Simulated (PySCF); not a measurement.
Gas-phase reaction: SnH4 + 4 C4H6 (butadiene) → Sn(CH3)4 + 4 C3H4 (allene)

Method: PySCF energies plus ideal-gas RRHO corrections (1 bar). † marks an energy on the PBE0/def2-TZVP geometry and frequencies. MP2 freezes the core. All species are closed-shell singlets. Sn: scalar-relativistic def2 core potential, no spin-orbit coupling. MP2 isn't extrapolated to the basis-set limit.

MP2/def2-SVP† gives ΔH°(298 K) = 194 kJ.

Question: What do BLYP/def2-TZVP†, HF/def2-TZVP†, PBE/def2-TZVP† give?

Answer: BLYP/def2-TZVP†: 117 kJ; HF/def2-TZVP†: 185 kJ; PBE/def2-TZVP†: 114 kJ. For scale, ΔH°(298 K) is 194 kJ at this level, 115 kJ at ωB97M-V/def2-TZVP†, and runs from 91 to 302 kJ over the 16 levels computed.
